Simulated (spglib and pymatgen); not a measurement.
Space group P-1 (No. 2); a = 5.602 Å, b = 5.663 Å, c = 7.953 Å, α = 90.31°, β = 90.04°, γ = 90.14°

```
atom  site  symmetry       x       y       z
----  ----  --------  ------  ------  ------
Sr      2i         1  0.4959  0.5363  0.2412
Sr      2i         1  0.0125  0.0417  0.2401
Co      1c        -1  0.0000  0.5000  0.0000
Ir      1f        -1  0.5000  0.0000  0.5000
Ir      1g        -1  0.0000  0.5000  0.5000
Ir      1d        -1  0.5000  0.0000  0.0000
O       2i         1  0.2230  0.7880  0.0278
O       2i         1  0.2994  0.2983  0.4636
O       2i         1  0.2029  0.7955  0.4610
O       2i         1  0.2913  0.2786  0.0335
O       2i         1  0.4233  0.0157  0.7505
O       2i         1  0.0568  0.5083  0.7418
```

Question: Generate every atomic position in the conventional cell.

Answer: 20 atoms, in fractional coordinates:

```tsv
atom	x	y	z
Sr	0.4959	0.5363	0.2412
Sr	0.5041	0.4637	0.7588
Sr	0.0125	0.0417	0.2401
Sr	0.9875	0.9583	0.7599
Co	0.0000	0.5000	0.0000
Ir	0.5000	0.0000	0.5000
Ir	0.0000	0.5000	0.5000
Ir	0.5000	0.0000	0.0000
O	0.2230	0.7880	0.0278
O	0.7770	0.2120	0.9722
O	0.2994	0.2983	0.4636
O	0.7006	0.7017	0.5364
O	0.2029	0.7955	0.4610
O	0.7971	0.2045	0.5390
O	0.2913	0.2786	0.0335
O	0.7087	0.7214	0.9665
O	0.4233	0.0157	0.7505
O	0.5767	0.9843	0.2495
O	0.0568	0.5083	0.7418
O	0.9432	0.4917	0.2582
```

Structure: Materials Project mp-1218568, relaxed with DFT. By spglib and pymatgen, symprec 0.01 Å.
